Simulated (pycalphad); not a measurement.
## Effect of Cu content in Mg-Al-Cu

CALPHAD calculation (pycalphad, COST 507 light-alloy database (1999)), 1 atm. The database dates from 1999; later assessments differ in places, in temperatures and in the compounds included. Amounts are mole fractions of atoms. Kinetics are ignored, which matters at the lower temperatures.

### Question
One of these alloys has its liquidus at 908 K, its solidus at 796 K, and holds HCP_A3 0.97, TAU 0.03 at 390 K. Which?
A) Mg-2.336Al-0.8046Cu (wt.%)
B) Mg-2.302Al-3.196Cu (wt.%)
C) Mg-2.279Al-4.76Cu (wt.%)
D) Mg-2.257Al-6.269Cu (wt.%)

### Answer
A, Mg-2.336Al-0.8046Cu (wt.%). The others: Mg-2.302Al-3.196Cu (wt.%), liquidus 901, solidus 801; Mg-2.279Al-4.76Cu (wt.%), liquidus 896, solidus 801; Mg-2.257Al-6.269Cu (wt.%), liquidus 891, solidus 799

Database names, with the compositions (at.%) that they take in these runs: TAU: Al 48-50 Mg 40 Cu 10-12. HCP_A3 is hcp.
